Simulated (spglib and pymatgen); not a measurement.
Simulated powder pattern, Cu Kα, λ = 1.54184 Å (kinematic, ideal powder, no thermal factors, no anomalous dispersion; the 14 strongest lines at most, above 1 %, up to 2θ = 90°):

| 2θ (°) | I/Imax (%) |
|---|---|
| 18.91 | 9.9 |
| 24.81 | 18 |
| 27.70 | 100 |
| 28.26 | 30 |
| 31.99 | 7.7 |
| 32.15 | 11 |
| 32.94 | 12 |
| 35.52 | 14 |
| 43.32 | 10 |
| 45.99 | 16 |
| 49.68 | 25 |
| 53.05 | 12 |
| 57.21 | 14 |
| 59.12 | 8.7 |

To which candidate does the pattern belong?
(A) V2O3, Ia-3 (No. 206), a = b = c = 9.5741 Å, α = β = γ = 90.00°
(B) ZrO2, Pbca (No. 61), a = 5.0981 Å, b = 10.0931 Å, c = 5.2714 Å, α = β = γ = 90.00°
(C) Bi2O3, Pccn (No. 56), a = 5.0551 Å, b = 12.6338 Å, c = 5.5691 Å, α = β = γ = 90.00°
(D) HfO2, Pbca (No. 61), a = 5.0377 Å, b = 9.9722 Å, c = 5.2024 Å, α = β = γ = 90.00°

C, Bi2O3, Pccn (No. 56), a = 5.0551 Å, b = 12.6338 Å, c = 5.5691 Å, α = β = γ = 90.00°

Other candidates: V2O3, DFT-relaxed, Materials Project mp-21579; ZrO2, DFT-relaxed, Materials Project mp-1190186; HfO2, DFT-relaxed, Materials Project mp-1858.

Coordinates from mp-556549 of the Materials Project (computed, not measured). By spglib and pymatgen, symprec 0.01 Å.
